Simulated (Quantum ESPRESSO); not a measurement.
# Li2HF (R-3m): modes at Γ and the response to a field, part 2 of 3

Which modes does Li2HF (R-3m) have at the zone centre?

Quantum ESPRESSO 7.5; DFT LDA, scalar-relativistic, plane waves, GBRV ultrasoft pseudopotentials.

So far. Step 2 (A first look): A gap of 4.8 eV opens on this mesh, so the crystal is taken as an insulator; the start stands at -5.0 GPa. Step 4 (Ground state): The cell stands at -0.0053 GPa, close enough for phonons. The relaxed cell has a = 2.765, c = 13.679 Å (conventional setting).

The structure was built from a prototype and need not be the compound's stable phase.

### Step 5. Zone-centre response

At q = 0 one unit cell holds all displacements; symmetry groups them into irreducible representations that are solved one by one. The response to a field gives ε∞ and the Born charges, which polar modes need.

Input file ph.in:

```
phonons
&inputph
   prefix = 'x'
   outdir = './tmp'
   fildyn = 'g.dyn'
   tr2_ph = 1.0d-18
   epsil = .true.
/
0.000000000000 0.000000000000 0.000000000000
```

Launch:

```bash
OMP_NUM_THREADS=1 mpirun -n 4 ph.x -nk 4 -in ph.in > ph.out
```

Log:

```text
[banners, grids, parts of the stress and lines that vanish by symmetry left out]
[banner, memory and clock lines left out]
Program PHONON v.7.5

     ./tmp/x.save/

     IMPORTANT: XC functional enforced from input :
     Exchange-correlation= PZ
                           (   1   1   0   0   0   0   0)
     Any further DFT definition will be discarded
     Please, verify this is what you really want

     G-vector sticks info

     Reading collected, re-writing distributed wavefunctions in ./tmp/

     Number and degeneracy of irreps per q-point
       N         xq(1)         xq(2)         xq(3)   N irreps
       1   0.000000000   0.000000000   0.000000000       8
        1   2   1   1   1   2   2   2

     Calculation of q =    0.0000000   0.0000000   0.0000000

     phonons

     bravais-lattice index     =            0
     lattice parameter (alat)  =       9.1292  a.u.
     unit-cell volume          =     203.6889 (a.u.)^3
     number of atoms/cell      =            4
     number of atomic types    =            3
     kinetic-energy cut-off    =      45.0000  Ry
     charge density cut-off    =     270.0000  Ry
     convergence threshold     =      1.0E-18
     beta                      =       0.7000
     number of iterations used =            4
     Exchange-correlation= PZ
                           (   1   1   0   0   0   0   0)

     celldm(1)=    9.12922  celldm(2)=    0.00000  celldm(3)=    0.00000
     celldm(4)=    0.00000  celldm(5)=    0.00000  celldm(6)=    0.00000

     crystal axes: (cart. coord. in units of alat)
               a(1) = (  0.2861  0.1652  0.9438 )
               a(2) = ( -0.2861  0.1652  0.9438 )
               a(3) = (  0.0000 -0.3304  0.9438 )

     reciprocal axes: (cart. coord. in units 2 pi/alat)
               b(1) = (  1.7474  1.0088  0.3532 )
               b(2) = ( -1.7474  1.0088  0.3532 )
               b(3) = (  0.0000 -2.0177  0.3532 )

     Atoms inside the unit cell:

     Cartesian axes

     site n.  atom      mass           positions (alat units)
        1  Li      6.9400   tau(    1) = (    0.00000   -0.00000    2.12068  )
        2  Li      6.9400   tau(    2) = (    0.00000    0.00000    0.71082  )
        3  F      18.9984   tau(    3) = (    0.00000    0.00000    0.00000  )
        4  H       1.0080   tau(    4) = (    0.00000    0.00000    1.41575  )

     Computing dynamical matrix for
                    q = (   0.0000000   0.0000000   0.0000000 )

     13 Sym.Ops. (with q -> -q+G )

     G cutoff =  569.9952  (  15285 G-vectors)     FFT grid: ( 48, 48, 48)
     G cutoff =  379.9968  (   8353 G-vectors)  smooth grid: ( 40, 40, 40)
     number of k points=    85
                       cart. coord. in units 2pi/alat
        k(    1) = (   0.0000000   0.0000000   0.0000000), wk =   0.0027435
        k(    2) = (   0.0000000  -0.2241853   0.0392410), wk =   0.0164609
        k(    3) = (   0.0000000  -0.4483707   0.0784819), wk =   0.0164609
        [... further k-points left out ...]

     PseudoPot. # 1 for Li read from file:
     ./pseudo/Li.upf
     Pseudo is Ultrasoft, Zval =  3.0

     PseudoPot. # 2 for F  read from file:
     ./pseudo/F.upf
     Pseudo is Ultrasoft, Zval =  7.0

     PseudoPot. # 3 for H  read from file:
     ./pseudo/H.upf
     Pseudo is Ultrasoft, Zval =  1.0

     Mode symmetry, D_3d (-3m)  point group:

     Electric field:
     Dielectric constant
     Born effective charges as d Force / d E

     Atomic displacements:
     There are    8 irreducible representations

     Representation     1      1 modes -  To be done

     Representation     2      2 modes -  To be done

     Representation     3      1 modes -  To be done

     Representation     4      1 modes -  To be done

     Representation     5      1 modes -  To be done

     Representation     6      2 modes -  To be done

     Representation     7      2 modes -  To be done

     Representation     8      2 modes -  To be done

     Alpha used in Ewald sum =   2.7000

     Electric Fields Calculation

      iter #   1   av.it.:   7.1
      thresh= 1.000E-02 alpha_mix =  0.700 |ddv_scf|^2 =  2.819E-08

      [... iterations left out ...]
      iter #   7   av.it.:  12.9
      thresh= 3.107E-10 alpha_mix =  0.700 |ddv_scf|^2 =  3.489E-19

     End of electric fields calculation

          Dielectric constant in cartesian axis

          (       3.016528004      -0.000000000       0.000000000 )
          (       0.000000000       3.016528003       0.000000000 )
          (       0.000000000       0.000000000       2.707337985 )

          Effective charges (d Force / dE) in cartesian axis without acoustic sum rule applied (asr)

           atom    1  Li    Mean Z*:        0.99683
      Ex  (        0.98700       -0.00000        0.00000 )
      Ey  (       -0.00000        0.98700        0.00000 )
      Ez  (        0.00000        0.00000        1.01648 )
           atom    2  Li    Mean Z*:        0.99683
      Ex  (        0.98700        0.00000        0.00000 )
      Ey  (       -0.00000        0.98700        0.00000 )
      Ez  (        0.00000        0.00000        1.01648 )
           atom    3  F     Mean Z*:       -1.20888
      Ex  (       -1.11911        0.00000        0.00000 )
      Ey  (        0.00000       -1.11911        0.00000 )
      Ez  (        0.00000        0.00000       -1.38840 )
           atom    4  H     Mean Z*:       -0.79544
      Ex  (       -0.86543       -0.00000        0.00000 )
      Ey  (       -0.00000       -0.86543       -0.00000 )
      Ez  (       -0.00000       -0.00000       -0.65546 )

          Effective charges Sum: Mean:       -0.01066
             -0.01055        0.00000        0.00000
              0.00000       -0.01055        0.00000
              0.00000        0.00000       -0.01090

          Effective charges (d Force / dE) in cartesian axis with asr applied:
           atom    1  Li    Mean Z*:        0.99949
      E*x (        0.98963       -0.00000        0.00000 )
      E*y (       -0.00000        0.98963       -0.00000 )
      E*z (        0.00000       -0.00000        1.01921 )
           atom    2  Li    Mean Z*:        0.99949
      E*x (        0.98963        0.00000       -0.00000 )
      E*y (       -0.00000        0.98963       -0.00000 )
      E*z (        0.00000       -0.00000        1.01921 )
           atom    3  F     Mean Z*:       -1.20621
      E*x (       -1.11648        0.00000       -0.00000 )
      E*y (        0.00000       -1.11648        0.00000 )
      E*z (        0.00000        0.00000       -1.38568 )
           atom    4  H     Mean Z*:       -0.79277
      E*x (       -0.86279       -0.00000        0.00000 )
      E*y (       -0.00000       -0.86279       -0.00000 )
      E*z (       -0.00000       -0.00000       -0.65274 )

     Representation #   1 mode #   1

     Self-consistent Calculation

      iter #   1   av.it.:   6.9
      thresh= 1.000E-02 alpha_mix =  0.700 |ddv_scf|^2 =  2.427E-06

      [... iterations left out ...]
      iter #   9   av.it.:  12.1
      thresh= 1.978E-10 alpha_mix =  0.700 |ddv_scf|^2 =  2.336E-19

     End of self-consistent calculation

     Convergence has been achieved

     Representation #   2 modes #   2   3

     Self-consistent Calculation

      iter #   1   av.it.:   5.4
      thresh= 1.000E-02 alpha_mix =  0.700 |ddv_scf|^2 =  9.100E-08

      [... iterations left out ...]
      iter #   6   av.it.:  12.2
      thresh= 1.590E-09 alpha_mix =  0.700 |ddv_scf|^2 =  5.436E-19

     End of self-consistent calculation

     Convergence has been achieved

     Representation #   3 mode #   4

     Self-consistent Calculation

      iter #   1   av.it.:   4.1
      thresh= 1.000E-02 alpha_mix =  0.700 |ddv_scf|^2 =  3.643E-07

      [... iterations left out ...]
      iter #   7   av.it.:  11.5
      thresh= 6.050E-10 alpha_mix =  0.700 |ddv_scf|^2 =  4.723E-19

     End of self-consistent calculation

     Convergence has been achieved

     Representation #   4 mode #   5

     Self-consistent Calculation

[...]
[... iterations left out ...]
[...]
End of self-consistent calculation

     Convergence has been achieved

     Representation #   5 mode #   6

     Self-consistent Calculation

[...]
[... iterations left out ...]
[...]
End of self-consistent calculation

     Convergence has been achieved

     Representation #   6 modes #   7   8

     Self-consistent Calculation

[...]
[... iterations left out ...]
[...]
End of self-consistent calculation

     Convergence has been achieved

     Representation #   7 modes #   9  10

     Self-consistent Calculation

      iter #   1   av.it.:   2.7
      thresh= 1.000E-02 alpha_mix =  0.700 |ddv_scf|^2 =  2.556E-09

      [... iterations left out ...]
      iter #   6   av.it.:  12.1
      thresh= 4.042E-10 alpha_mix =  0.700 |ddv_scf|^2 =  4.809E-20

     End of self-consistent calculation

     Convergence has been achieved

     Representation #   8 modes #  11  12

     Self-consistent Calculation

      iter #   1   av.it.:   5.6
      thresh= 1.000E-02 alpha_mix =  0.700 |ddv_scf|^2 =  8.565E-08

      [... iterations left out ...]
      iter #   6   av.it.:  11.9
      thresh= 2.607E-09 alpha_mix =  0.700 |ddv_scf|^2 =  9.650E-19

     End of self-consistent calculation

     Convergence has been achieved

     Number of q in the star =    1
     List of q in the star:
          1   0.000000000   0.000000000   0.000000000

          Dielectric constant in cartesian axis

          (       3.016528004      -0.000000000       0.000000000 )
          (       0.000000000       3.016528003       0.000000000 )
          (       0.000000000       0.000000000       2.707337985 )

          Effective charges (d Force / dE) in cartesian axis without acoustic sum rule applied (asr)

           atom    1  Li    Mean Z*:        0.99683
      Ex  (        0.98700       -0.00000        0.00000 )
      Ey  (       -0.00000        0.98700        0.00000 )
      Ez  (        0.00000        0.00000        1.01648 )
           atom    2  Li    Mean Z*:        0.99683
      Ex  (        0.98700        0.00000        0.00000 )
      Ey  (       -0.00000        0.98700        0.00000 )
      Ez  (        0.00000        0.00000        1.01648 )
           atom    3  F     Mean Z*:       -1.20888
      Ex  (       -1.11911        0.00000        0.00000 )
      Ey  (        0.00000       -1.11911        0.00000 )
      Ez  (        0.00000        0.00000       -1.38840 )
           atom    4  H     Mean Z*:       -0.79544
      Ex  (       -0.86543       -0.00000        0.00000 )
      Ey  (       -0.00000       -0.86543       -0.00000 )
      Ez  (       -0.00000       -0.00000       -0.65546 )

          Effective charges Sum: Mean:       -0.01066
             -0.01055        0.00000        0.00000
              0.00000       -0.01055        0.00000
              0.00000        0.00000       -0.01090

          Effective charges (d Force / dE) in cartesian axis with asr applied:
           atom    1  Li    Mean Z*:        0.99949
      E*x (        0.98963       -0.00000        0.00000 )
      E*y (       -0.00000        0.98963       -0.00000 )
      E*z (        0.00000       -0.00000        1.01921 )
           atom    2  Li    Mean Z*:        0.99949
      E*x (        0.98963        0.00000       -0.00000 )
      E*y (       -0.00000        0.98963       -0.00000 )
      E*z (        0.00000       -0.00000        1.01921 )
           atom    3  F     Mean Z*:       -1.20621
      E*x (       -1.11648        0.00000       -0.00000 )
      E*y (        0.00000       -1.11648        0.00000 )
      E*z (        0.00000        0.00000       -1.38568 )
           atom    4  H     Mean Z*:       -0.79277
      E*x (       -0.86279       -0.00000        0.00000 )
      E*y (       -0.00000       -0.86279       -0.00000 )
      E*z (       -0.00000       -0.00000       -0.65274 )

     Diagonalizing the dynamical matrix

     q = (    0.000000000   0.000000000   0.000000000 )

 **************************************************************************
     freq (    1) =      -0.507569 [THz] =     -16.930694 [cm-1]
     freq (    2) =      -0.507569 [THz] =     -16.930694 [cm-1]
     freq (    3) =      -0.499932 [THz] =     -16.675942 [cm-1]
     freq (    4) =       9.006971 [THz] =     300.440213 [cm-1]
     freq (    5) =       9.006971 [THz] =     300.440213 [cm-1]
     freq (    6) =       9.101803 [THz] =     303.603457 [cm-1]
     freq (    7) =       9.101803 [THz] =     303.603457 [cm-1]
     freq (    8) =       9.944941 [THz] =     331.727525 [cm-1]
     freq (    9) =      17.776076 [THz] =     592.946083 [cm-1]
     freq (   10) =      22.281116 [THz] =     743.218038 [cm-1]
     freq (   11) =      22.281116 [THz] =     743.218039 [cm-1]
     freq (   12) =      30.731846 [THz] =    1025.104026 [cm-1]
 **************************************************************************

     Mode symmetry, D_3d (-3m)  point group:

     freq (   1-   2) =        -16.9  [cm-1]   --> E_u  L_3'       I
     freq (   3-   3) =        -16.7  [cm-1]   --> A_2u L_2'       I
     freq (   4-   5) =        300.4  [cm-1]   --> E_u  L_3'       I
     freq (   6-   7) =        303.6  [cm-1]   --> E_g  L_3        R
     freq (   8-   8) =        331.7  [cm-1]   --> A_2u L_2'       I
     freq (   9-   9) =        592.9  [cm-1]   --> A_1g L_1        R
     freq (  10-  11) =        743.2  [cm-1]   --> E_u  L_3'       I
     freq (  12-  12) =       1025.1  [cm-1]   --> A_2u L_2'       I
```

The job ended after 3.5 min (4 MPI ranks of Arm Neoverse V2, shared host).

Read from the output:

* miss of the charge sum rule: 0.01090 e
* largest acoustic frequency at the zone centre before the sum rule: -16.93 cm⁻¹
* highest optical zone-centre mode (no LO-TO term): 1025 cm⁻¹
* lowest optical zone-centre mode: 300.4 cm⁻¹
* mean high-frequency dielectric constant: 2.913
* largest Born charge in size (third of the trace): 1.209 e

Born charge (rows field, columns displacement), before the sum rule (e), principal values of the symmetric part by kind of site:

```
atom  atoms with these values    low  middle   high   mean
 Li1                        2   0.99    0.99   1.02   1.00
  F3                        1  -1.39   -1.12  -1.12  -1.21
  H4                        1  -0.87   -0.87  -0.66  -0.80
```

In full for Li1:

```
0.99 0.00 0.00
0.00 0.99 0.00
0.00 0.00 1.02
```

High-frequency dielectric tensor:

```
3.02 0.00 0.00
0.00 3.02 0.00
0.00 0.00 2.71
```

The acoustic modes at Γ come out as far as 16.9 cm⁻¹ from zero, where they should vanish, a sizeable error of basis and grid; the Born charges miss their sum rule by 0.011 e, which is good.

### Step 6. Zone-centre analysis

A rigid shift of the crystal must cost nothing, but grids and finite bases break this; the acoustic sum rule is imposed before the matrix is diagonalised again. With Born charges the intensities follow, and the static dielectric tensor.

Input file dynmat.in:

```
&input
   fildyn = 'g.dyn'
   asr = 'crystal'
   fileig = 'dynmat.eig'
   lperm = .true.
/
```

Launch:

```bash
dynmat.x -in dynmat.in > dynmat.out
```

Log:

```text
[banner, memory and clock lines left out]
Program DYNMAT v.7.5

     Reading Dynamical Matrix from file g.dyn
     ...Force constants read
     ...epsilon and Z* read
     Acoustic Sum Rule: || Z*(ASR) - Z*(orig)|| =    9.235844E-03
     Acoustic Sum Rule: ||dyn(ASR) - dyn(orig)||=    4.161619E-04
     A direction for q was not specified:TO-LO splitting will be absent

     Polarizability (A^3 units)
     multiply by 0.610567 for Clausius-Mossotti correction
         4.843564    0.000000    0.000000
        -0.000000    4.843564    0.000000
         0.000000    0.000000    4.100911

     IR activities are in (D/A)^2/amu units

# mode   [cm-1]    [THz]      IR
    1     -0.00   -0.0000    0.0000
    2      0.00    0.0000    0.0000
    3      0.00    0.0000    0.0000
    4    300.68    9.0141    4.8659
    5    300.68    9.0141    4.8659
    6    303.60    9.1018    0.0000
    7    303.60    9.1018    0.0000
    8    331.84    9.9482    9.7893
    9    592.95   17.7761    0.0000
   10    742.83   22.2694   20.1974
   11    742.83   22.2694   20.1974
   12   1024.83   30.7236    9.2008

Electronic dielectric permittivity tensor (relative, adimensional)
         3.016528    0.000000    0.000000
        -0.000000    3.016528    0.000000
         0.000000    0.000000    2.707338

 ... with zone-center polar mode contributions
         9.406151   -0.000000   -0.000000
        -0.000000    9.406151   -0.000000
        -0.000000   -0.000000    9.608223

[end of the log left out, with the tail of the file of modes that dynmat.x writes under the same name]
```

Wall time 0.47 s (1 thread).

Read from the output:

```yaml
lowest_optical_zone_centre_mode: 300.7 cm⁻¹
mean_static_dielectric_constant: 9.474
```

Unit eigenvectors of the mass-weighted matrix after the sum rule; no LO-TO term. Modes at Γ, with each element's share of the kinetic energy:

```
mode  frequency (cm⁻¹)  Li %  F %  H %
   1               0.0    41   56    3
   2               0.0    41   56    3
   3               0.0    41   56    3
   4             300.7    55   44    1
   5             300.7    55   44    1
   6             303.6   100    0    0
   7             303.6   100    0    0
   8             331.8    58   41    0
   9             593.0   100    0    0
  10             742.8     4    0   96
  11             742.8     4    0   96
  12            1024.8     1    3   97
```

Displacements in mode 5 (300.7 cm⁻¹), the largest set to 1:
```
Li1 -0.06 -1.00  0.00
Li2 -0.06 -1.00  0.00
F3   0.05  0.76  0.00
H4  -0.04 -0.60  0.00
```

Displacements in mode 9 (593.0 cm⁻¹), the largest set to 1:
```
Li1  0.00  0.00  1.00
Li2  0.00  0.00 -1.00
F3   0.00  0.00  0.00
H4   0.00  0.00  0.00
```

Degenerate modes summed, no LO-TO term. Infrared lines, with heights relative to the strongest:

```
position (cm⁻¹)  lines merged  IR intensity, relative
            301             2                      24
            304             2                     0.0
            332             1                      24
            593             1                     0.0
            743             2                     100
           1025             1                      23
```

Static dielectric tensor (ions relaxed, fixed cell):

```
9.41 0.00 0.00
0.00 9.41 0.00
0.00 0.00 9.61
```

The rule also moves an optical mode by 0.4 cm⁻¹.

### Step 7. Sum rules set otherwise: a sum rule for molecules or wires on a crystal

This rule also removes rotations, which suits molecules and not a crystal; it is tried to see the harm.

Input file dynmat.in:

```
&input
   fildyn = 'g.dyn'
   asr = 'zero-dim'
   fileig = 'dynmat.eig'
   lperm = .true.
/
```

Launch:

```bash
dynmat.x -in dynmat.in > dynmat.out
```

Log:

```text
[banner, memory and clock lines left out]
Program DYNMAT v.7.5

     Reading Dynamical Matrix from file g.dyn
     ...Force constants read
     ...epsilon and Z* read
     Acoustic Sum Rule: || Z*(ASR) - Z*(orig)|| =    1.414624E+00
     Acoustic Sum Rule: ||dyn(ASR) - dyn(orig)||=    1.001189E-01
     A direction for q was not specified:TO-LO splitting will be absent

     Polarizability (A^3 units)
     multiply by 0.610567 for Clausius-Mossotti correction
         4.843564    0.000000    0.000000
        -0.000000    4.843564    0.000000
         0.000000    0.000000    4.100911

     IR activities are in (D/A)^2/amu units

# mode   [cm-1]    [THz]      IR
    1     -0.00   -0.0000    0.0000
    2     -0.00   -0.0000    0.0000
    3     -0.00   -0.0000    0.0000
    4     -0.00   -0.0000    0.0000
    5      0.00    0.0000    0.0000
    6    311.92    9.3512    2.3467
    7    311.92    9.3512    2.3467
    8    331.84    9.9482    9.7893
    9    592.95   17.7761    0.0000
   10    738.77   22.1478   30.1493
   11    738.77   22.1478   30.1493
   12   1024.83   30.7236    9.2008

Electronic dielectric permittivity tensor (relative, adimensional)
         3.016528    0.000000    0.000000
        -0.000000    3.016528    0.000000
         0.000000    0.000000    2.707338

 ... with zone-center polar mode contributions
         8.624176   -0.000000    0.000000
        -0.000000    8.624176   -0.000000
         0.000000   -0.000000    9.608223

[end of the log left out, with the tail of the file of modes that dynmat.x writes under the same name]
```

Elapsed: 0.47 s, on 1 thread.

The program raised no error, yet the settings are not those of a careful run.

The fault: a sum rule for molecules or wires on a crystal; 2 optical modes are projected out to zero frequency, as if they were rotations, and the static dielectric tensor is spoilt.

For a crystal the rule has to be 'simple' or 'crystal'.

Zone-centre frequencies as printed; negative means imaginary. Modes:

```
mode  frequency (cm⁻¹)
   1                 0
   2                 0
   3                 0
   4                 0
   5                 0
   6             311.9
   7             311.9
   8             331.8
   9               593
  10             738.8
  11             738.8
  12              1025
```

(Part 2 of 3 ends here.)

[Host names and launcher messages were left out of these logs when they were recorded.]

[Logs are printed without paths, hosts, clocks, repeated set-up lines and the standing remarks that a program may print on its own settings, such as how far it seeks lower states.]

[Hosts, paths, dates, database ids (printed as entryN), source tags and the programs' standing remarks are cut or masked in the printed files.]
